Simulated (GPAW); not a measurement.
GPAW run on CdS (Imm2, 2 atoms in the cell): self-consistent single point.

Method: PBE, GPAW PAW datasets PBE (gpaw-data 1.0.1) (plane waves; GPAW).

The change in words: 1 x 1 x 1 supercell, one S atom moved by 0.02 angstrom along z. Reference geometry:
```xyz
2
Lattice="0.0000 2.8954 2.8954 2.8954 0.0000 2.8954 2.8954 2.8954 0.0000" Properties=species:S:1:pos:R:3 pbc="T T T"
Cd     0.0000     0.0000     0.0000
S      1.4477     1.4477     1.4477
```

Reference input (self-consistent single point, DFT PBE, plane waves, GPAW PAW datasets PBE (gpaw-data 1.0.1)): mode = pw; ecut = 550 eV; xc = PBE; kpts = 6 6 6; mesh shift (steps) = 0 0 0; occupations.name = fermi-dirac; occupations.width = 0.02 eV; nbands = -8; convergence.forces = 0.001 eV/Å; convergence.bands = -6; symmetry.symmorphic = false; symmetry.tolerance = 0.0005. This run's input differs from it in these lines:

```diff
@@ -9,3 +9,3 @@
               positions=[[0.000000, 0.000000, 0.000000],
-                         [1.447725, 1.447725, 1.447725]],
+                         [1.447725, 1.447725, 1.467727]],
               pbc=True)
```

The program printed (abridged):

```
     iter     time        total  log10-change:
                         energy   eigst   dens  force
iter:   1 --:--:--    -6.805303   +0.60
iter:   2 --:--:--    -6.697130   -0.82  -1.12
iter:   3 --:--:--    -6.308343   -1.35  -1.16
iter:   4 --:--:--    -6.305389   -3.35  -1.55
iter:   5 --:--:--    -6.316190   -2.63  -1.57
iter:   6 --:--:--    -6.302639   -3.33  -2.23
iter:   7 --:--:--    -6.300922   -3.80  -2.61
iter:   8 --:--:--    -6.301024c  -4.46  -3.08
iter:   9 --:--:--    -6.300956c  -4.83  -3.22
iter:  10 --:--:--    -6.300942c  -6.06  -3.51
iter:  11 --:--:--    -6.300942c  -7.80c -4.17c
iter:  12 --:--:--    -6.300942c  -8.73c -4.20c -3.55c
Converged after 12 iterations.

Dipole moment: (-2.672014, -2.672014, -2.562512) |e|*Ang

Energy contributions relative to reference atoms: (reference = -163030.738234)

Kinetic:        +20.726396
Potential:      -18.516929
External:        +0.000000
XC:              -8.639995
Entropy (-ST):   -0.000000
Local:           +0.129585
SIC:             +0.000000
--------------------------
Free energy:     -6.300942
Extrapolated:    -6.300942

Showing only first 2 kpts
 Kpt  Band  Eigenvalues  Occupancy
  0     7      3.84347    2.00000
  0     8      3.84727    2.00000
  0     9      5.01451    0.00000
  0    10     10.31906    0.00000

  1     7      2.64916    2.00000
  1     8      3.50465    2.00000
  1     9      7.21669    0.00000
  1    10      9.88088    0.00000

Fermi level: 4.29962

Gap: 1.167 eV
Transition (v -> c):
  (s=0, k=0, n=8, [0.00, 0.00, 0.00]) -> (s=0, k=0, n=9, [0.00, 0.00, 0.00])
No difference between direct/indirect transitions
Energy (eV): -6.300942

Forces in eV/Ang:
  0 Cd    0.00000    0.00000    0.11029
  1 S     0.00000    0.00000   -0.10874

Stress tensor:
    -0.025281     0.003196    -0.000000
     0.003196    -0.025281    -0.000000
    -0.000000    -0.000000    -0.025189
Stress (GPa, Voigt): [-4.0505 -4.0505 -4.0358 -0.     -0.      0.512 ]
```

The run converged in 12 iterations. GPAW prints stress with tension positive. Against the reference run the free energy stays essentially unchanged (within 1 meV/atom), the pressure moves little (4.04 to 4.05 GPa), the largest force goes from 0.000 to 0.110 eV/Å and the gap on the mesh moves little (1.171 to 1.167 eV).

The starting cell has typed, rounded lattice constants, without a prior relaxation at this level. Its lattice was rescaled by up to half a per cent. For this run, on top of that: 1 x 1 x 1 supercell, one S atom moved by 0.02 angstrom along z. With a pressure of about 4 GPa the cell is away from its equilibrium volume at this level.
